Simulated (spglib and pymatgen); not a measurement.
Input:

```xyz
8
Lattice="-1.4502 1.4502 7.8015 1.4502 -1.4502 7.8015 1.4502 1.4502 -7.8015" Properties=species:S:1:pos:R:3 pbc="T T T"
Cr     0.0000     0.0000     3.0827
Cr     0.0000     1.4502     6.9835
Cr     0.0000     1.4502     0.8181
Cr     0.0000     0.0000    12.5203
B      0.0000     0.0000     5.3405
B      1.4502     0.0000     1.4397
B      1.4502     0.0000     6.3618
B      0.0000     0.0000    10.2626
```

### Question
What is the symmetry of this crystal? Give space group, standard cell and sites.

### Answer
Tetragonal, point group 4/mmm, Pearson symbol tI16; the primitive cell holds 8 atoms. Sites, in one of the equivalent choices of origin:

Space group I4₁/amd, origin choice 1 (No. 141); a = b = 2.9005 Å, c = 15.6030 Å, α = β = γ = 90.00°

| atom | site | symmetry | x | y | z |
|---|---|---|---|---|---|
| Cr | 8e | 2mm. | 0.0000 | 0.0000 | 0.1976 |
| B | 8e | 2mm. | 0.0000 | 0.0000 | 0.3423 |

Coordinates from mp-1080664 of the Materials Project (computed, not measured). Worked out with spglib and pymatgen to 0.01 Å.
